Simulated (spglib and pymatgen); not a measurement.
Sr(CdGe)₂: tetragonal, a = 4.5273 Å, b = 4.5273 Å, c = 11.6902 Å, α = 90.00°, β = 90.00°, γ = 90.00°.

Compute d for (2 3 -1) and (-1 3 0) and their interplanar angle.

d(2 3 -1) = 1.248 Å, d(-1 3 0) = 1.432 Å, angle between normals 52.4°; both lie in the zone [319].

Compute d for (0 3 -1) and (-1 3 2) and their interplanar angle.

d(0 3 -1) = 1.497 Å, d(-1 3 2) = 1.391 Å, angle between normals 27.9°; both lie in the zone [913].

Give the spacings of the planes (-1 1 3) and (210) and the angle between them.

d(-1 1 3) = 2.474 Å, d(210) = 2.025 Å, angle between normals 104.1°; both lie in the zone [-1 2 -1].

Structure: Materials Project mp-7881, relaxed with DFT. By spglib and pymatgen, symprec 0.01 Å.
